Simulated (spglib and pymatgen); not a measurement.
## V₃Si₂Mo₃ structure problem

A powder of V3Si2Mo3 is trigonal.

Simulated powder pattern, Cu Kα, λ = 1.54184 Å (kinematic, ideal powder, no thermal factors, no anomalous dispersion; the 18 strongest lines at most, above 1 %, up to 2θ = 90°):

| 2θ (°) | I/Imax (%) |
|---|---|
| 18.56 | 9.8 |
| 26.36 | 34 |
| 26.37 | 16 |
| 32.45 | 8.8 |
| 37.63 | 33 |
| 42.27 | 100 |
| 42.28 | 99 |
| 46.53 | 60 |
| 46.54 | 17 |
| 61.33 | 6.6 |
| 67.91 | 19 |
| 67.94 | 6.3 |
| 71.09 | 20 |
| 71.11 | 20 |
| 74.21 | 18 |
| 74.23 | 8.1 |
| 74.24 | 10 |
| 80.34 | 19 |

### Question
Assign Miller indices and find the cell.

### Answer
Centring R, a = 6.762 Å, b = 6.762 Å, c = 8.278 Å, α = 90.00°, β = 90.00°, γ = 120.00°. Lines: 18.56° (1 0 -1 1), 26.36° (1 1 -2 0), 26.37° (0 1 -1 2), 32.45° (0003), 37.63° (2 0 -2 2), 42.27° (2 1 -3 1), 42.28° (1 1 -2 3), 46.53° (1 2 -3 2)+(3 0 -3 0), 46.54° (1 0 -1 4), 61.33° (2 1 -3 4), 67.91° (0 4 -4 2), 67.94° (0006), 71.09° (3 2 -5 1), 71.11° (1 2 -3 5), 74.21° (2 3 -5 2)+(4 1 -5 0), 74.23° (1 3 -4 4), 74.24° (1 1 -2 6), 80.34° (4 0 -4 4). The structure behind the pattern has space group R32, hexagonal axes (No. 155); the lines alone need not fix it.

Coordinates from mp-1216468 of the Materials Project (computed, not measured). Analysis: spglib and pymatgen, 0.01 Å.
